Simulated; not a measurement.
**Worked example: self-consistent single point of Rb₂CuF₄ (I4/mmm, 7 atoms in the cell) in the unnamed code**

Method of the run: LDA (PW92), default PAW files made with PBE (plane waves; the unnamed code).

The input file:

Input for the unnamed code:
```yaml
# Rb2CuF4
crystal:
  lattice:
    - [-2.04808700, 2.04808700, 6.47087600]
    - [2.04808700, -2.04808700, 6.47087600]
    - [2.04808700, 2.04808700, -6.47087600]
  atoms:
    - { symbol: Rb, position: [0.35662000, 0.35662000, 0.00000000] }
    - { symbol: Rb, position: [0.64338000, 0.64338000, 0.00000000] }
    - { symbol: Cu, position: [0.00000000, 0.00000000, 0.00000000], spin: 1.0 }
    - { symbol: F, position: [0.14436000, 0.14436000, 0.00000000] }
    - { symbol: F, position: [0.85564000, 0.85564000, 0.00000000] }
    - { symbol: F, position: [0.50000000, 0.00000000, 0.50000000] }
    - { symbol: F, position: [0.00000000, 0.50000000, 0.50000000] }
kpoints:
  mp_grid: { grid: [7, 7, 7] }
hamiltonian:
  xc: lda
  pseudopotentials: { kind: paw }
magnetization:
  spin_polarized: true
scf:
  occupations: { method: methfessel_paxton, width: 0.2 eV }
output:
  forces: true
  eigenvalues: true
  stress: true
```

Log, with long lists cut:

```
WARN basis.ecutwfc = 420 eV, the default
WARN dft: RAYON_NUM_THREADS=1 ignored (pool sized by the plan → 1); use --threads N
basis.fft_grid_basis auto: the FFT boxes are laid along the combinations [[1, 0, 1], [0, 1, 1], [0, 0, 1]] of the cell's own vectors, 4.096, 4.096 and 7.090 Å …
Pseudopotentials: kind: paw
Pseudopotential: Rb, paw, valence charge 9
Pseudopotential: Cu, paw, valence charge 19
Pseudopotential: F, paw, valence charge 7
Crystal: 7 atoms, lattice volume = 108.573 Å³
Basis set: ecut = 420 eV, 2137 PW (Γ), FFT grids on a1+a3, a2+a3, a3
Bands: 40, of which v1, the nominal top of the filled ones, is band 33 counted from 1 (32 counted from 0)
Symmetry: 16 space group operations
Space group: I4/mmm (ITA 139), of the structure as read, at distance tolerance 4.8e-5 Å
Magnetic group: BNS 139.531 (UNI 1191), of the structure as read, at distance tolerance 4.8e-5 Å
k-points: 40 of 343
PAW frozen core: Rb, regenerated for the run's functional, and the local potential with it
PAW frozen core: Cu, regenerated for the run's functional, and the local potential with it
PAW frozen core: F, regenerated for the run's functional, and the local potential with it
Initial density: superposition of atomic densities (chi_scale 0.1, normalization cell, long waves kept (reshape's long-wave potential 0.14 eV rms))
Starting moments: Σ|m| = 1 μB on 1 of 7 sites
Initial wavefunctions: pseudopotential atomic-orbital guess
Eigensolver: davidson
Functional: x = slater, c = lda
SCF iter   1: F=—  HF=-16087.066016 eV  |F-HF|=—  |Δ(HF+E_count)|=         —  Δρ=1.37e-1 (↑9.32e-2 ↓1.37e-1)  dr2=4.18e1  dr2_m=1.70e0  M=0.315 μB ∫|m|=0.327 μB  β_m=0.30  ethr=3.10e-3  ⟨swp⟩=7.5  Hψ=13719  notcnv=0
all-band conjugate gradients solve this SCF's bands
preconditioner: auto → Kerker (q_TF=auto, 2.505 Å⁻¹)
spin=Collinear: Kerker preconditioning applied to the charge; magnetization (m = ρ↑ − ρ↓) channel mixes plain (no charge-response kernel on spin).
SCF iter   2: F=—  HF=-16078.862504 eV  |F-HF|=—  |Δ(HF+E_count)|=    8.20e0  S|Δr|=    0.00e0  Δρ=3.49e-2 (↑2.93e-2 ↓3.49e-2)  dr2=5.56e0  dr2_m=1.31e-1  M=0.682 μB ∫|m|=0.694 μB  β_m=0.30  ethr=3.10e-3  ⟨swp⟩=3.1  Hψ=7809  notcnv=0  defer=191
spin-set hold released at iteration 2 (site moments show no strong build)
   [... lines left out ...]
SCF iter  13: F=—  HF=-16077.135916 eV  |F-HF|=—  |Δ(HF+E_count)|=   2.25e-5  S|Δr|=    0.00e0  Δρ=5.94e-5 (↑4.28e-5 ↓5.94e-5)  dr2=8.45e-6  dr2_m=2.93e-7  M=1.012 μB ∫|m|=1.060 μB  β_m=0.79  ethr=1.54e-7  ⟨swp⟩=2.0  Hψ=5845  notcnv=0  defer=190
SCF iter  14: F=—  HF=-16077.135914 eV  |F-HF|=—  |Δ(HF+E_count)|=   2.42e-6  S|Δr|=    0.00e0  Δρ=1.75e-5 (↑1.73e-5 ↓1.75e-5)  dr2=1.41e-6  dr2_m=2.69e-8  M=1.012 μB ∫|m|=1.060 μB  β_m=0.90  ethr=1.30e-8  ⟨swp⟩=2.0  Hψ=5870  notcnv=0  defer=190
SCF iter  15: F=—  HF=-16077.135914 eV  |F-HF|=—  |Δ(HF+E_count)|=   2.16e-8  S|Δr|=    0.00e0  Δρ=1.34e-5 (↑1.27e-5 ↓1.34e-5)  dr2=4.74e-7  dr2_m=7.32e-10  M=1.012 μB ∫|m|=1.060 μB  β_m=0.80  ethr=2.16e-9  ⟨swp⟩=2.0  Hψ=4965  notcnv=0  defer=190
SCF iter  16: F=-16077.135914 eV  HF=-16077.135914 eV  |F-HF|=7.56e-9  |Δ(HF+E_count)|=   1.15e-7  S|Δr|=    0.00e0  Δρ=2.72e-6 (↑2.24e-6 ↓2.72e-6)  dr2=2.98e-8  dr2_m=1.33e-9  M=1.012 μB ∫|m|=1.060 μB  ethr=1.54e-10  ⟨swp⟩=11.9  Hψ=16262  notcnv=0
SCF 1 converged in 16 iterations: F = -16077.135914 eV  dr2 = 2.98e-8
Stability not checked (fill_not_monotonic)
SCF converged after 16 iterations
Magnetization: 1.0119 μB (33.0059 up, 31.9941 down)
Absolute magnetization: 1.0577 μB (∫|ρ↑−ρ↓|, with the PAW one-centre terms)
Spin contamination: 0.0009 ħ² per cell (⟨S²⟩ above its minimum at these occupations)
Per-site moments (μB) at R_I (Å): [(0.0006149731911606393, 1.1331442153019997), (0.0006149731911604124, 1.1331442153020002), (0.7097703533438626, 0.7706619189719999), (0.06261530414434172, 0.7706619189719999), (0.0626153041443416, [...]
Free energy (F): -16077.135914 eV
Harris-Foulkes:  -16077.135914 eV  (|F-HF|=7.56e-9)
Internal energy: -16077.138470 eV  (E = F + TS)
E sigma→0 (E₀):  -16077.136553 eV
Entropy (-TS):   0.002557 eV (0.365 meV/atom)
Fermi energy:    6.218435 eV
--- Per-component energies (eV) ---
  E_band       = -746.940181
  E_kinetic    = 1506.719588
  E_local      = -10575.022184  (includes V_loc(G=0)·N_el)
  E_nonlocal   = 1054.508264
  E_hartree    = 4428.322604
  E_xc         = -660.416750
  E_vxc        = -793.767583  (∫ρ·V_xc dr)
  E_paw        = -7388.757502  (= ΣΔE_a)
  E_vpaw       = -796.025935  (= ΣTr[D̂ρ^β])
  E_aug_tail   = 0.008284  (compensation charges beyond the density's cutoff)
  E_ewald      = -4443.945960
  E_core_change = 1.445185  (= ΣΔE_core)
  E_smearing   = 0.002557  (= −TS)
  E_closure    = 0.000000  (closes the sum)
  Σ components = -16077.135914   (vs F -16077.135914, Δ=0.00e0)
--- Forces (eV/Å), atoms counted from 1 ---
  atom   1  Rb     0.00000000    -0.00000000    -0.01123831
  atom   2  Rb     0.00000000     0.00000000     0.01123831
  atom   3  Cu     0.00000000     0.00000000     0.00000000
  atom   4  F     -0.00000000     0.00000000     0.48764402
  atom   5  F      0.00000000     0.00000000    -0.48764402
  atom   6  F      0.00000000     0.00000000     0.00000000
  atom   7  F      0.00000000     0.00000000     0.00000000
  max |Σ_I F_I| component: 5.55e-17 eV/Å
--- Stress (GPa, compression-positive) ---
       -0.619492       0.000000      -0.000000
        0.000000      -0.619492       0.000000
        0.000000       0.000000       2.085622
  P = ⅓ Tr σ = 0.2822 GPa (2.822 kbar)
  The stress holds the Pulay correction. Without it, at fixed plane waves, as pw.x and ABINIT print it: P = -0.3589 GPa
--- Band table (eV; the first three rows and the last of 80) ---
  k-point 0 ↑: bands = ["-105.6407", "-63.8118", "-63.2691", "-63.2691", "-19.2081", "-19.0035", "-16.4168", "-15.9820", "-15.9616", "-15.9187", "-3.6084", "-3.2190", "-3.2190", "-3.1942", "-3.1942", "-2.9792", "0.3497", "0.7122", "0.7122", [...]
  k-point 1 ↑: bands = ["-105.6407", "-63.8118", "-63.2691", "-63.2691", "-19.1680", "-18.9946", "-16.3920", "-15.9934", "-15.9933", "-15.9325", "-3.6712", "-3.3385", "-3.2041", "-3.2039", "-3.1047", "-2.9369", "0.1244", "0.5501", "0.6711", [...]
  k-point 2 ↑: bands = ["-105.6407", "-63.8118", "-63.2692", "-63.2692", "-19.0833", "-18.9812", "-16.3144", "-16.0635", "-16.0017", "-15.9685", "-3.7532", "-3.5921", "-3.2883", "-3.2366", "-3.1783", "-2.9412", "-0.4563", "0.3983", "0.5309", [...]
  k-point 39 ↓: bands = ["-104.7357", "-62.7431", "-62.4917", "-62.4917", "-19.0923", "-19.0880", "-16.3393", "-15.8327", "-15.8266", "-15.7734", "-3.4596", "-3.3689", "-3.3438", "-3.1641", "-3.0785", "-2.9979", "0.4767", "0.8627", "0.9180", [...]
```

The run converged in 16 iterations.

The starting cell comes from a database of computed structures (which also holds hypothetical and non-ambient phases and stackings), without a prior relaxation at this level. Its lattice was rescaled by a random factor within 2.5 % of one. With one magnetic atom in the cell only a parallel order is possible. The unnamed code's pressure includes its estimate of the finite-basis (Pulay) stress. Without the estimate this run gives -0.36 GPa.
